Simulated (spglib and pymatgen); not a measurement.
## NdGa$_{6}$ in P4/nbm

Space group P4/nbm, origin choice 1 (No. 125); a = b = 6.0084 Å, c = 7.6162 Å, α = β = γ = 90.00°

| atom | site | symmetry | x | y | z |
|---|---|---|---|---|---|
| Nd | 2c | -42m | 0.0000 | 0.5000 | 0.0000 |
| Ga | 4g | 4.. | 0.0000 | 0.0000 | 0.1601 |
| Ga | 8m | ..m | 0.2093 | 0.2907 | 0.3444 |

Q: How many optical modes are there at Γ, of which symmetry, and which show in IR and Raman spectra?

A: Point group 4/mmm, 14 atoms in the primitive cell, 42 modes. Γ = 3A1g + 2A2g + B1g + 3B2g + 6Eg + 2A1u + 4A2u + 2B1u + B2u + 6Eu. Acoustic: A2u + Eu. IR active: 3A2u + 5Eu. Raman active: 3A1g + B1g + 3B2g + 6Eg. Silent: 2A2g + 2A1u + 2B1u + B2u. (Labels as in phonopy's character tables, standard setting.)

Q: Can this crystal be polar, piezoelectric or chiral, and how many independent tensor components has it?

A: 
```
Item                                                                                   Result
------------------------  -------------------------------------------------------------------
Point group                                                                             4/mmm
Centre of inversion                                                                       yes
Chiral (Sohncke) group                                                                     no
Spontaneous polarisation                                                            forbidden
Dielectric tensor                                       2 independent; non-zero ε11, ε22, ε33
Piezoelectric tensor                                                                 all zero
Elastic tensor            6 independent; non-zero C11, C12, C13, C22, C23, C33, C44, C55, C66
```

(Cartesian frame: a along x, b in the xy plane; Voigt indices.)

Coordinates from mp-1104008 of the Materials Project (computed, not measured). Analysis: spglib and pymatgen, 0.01 Å.
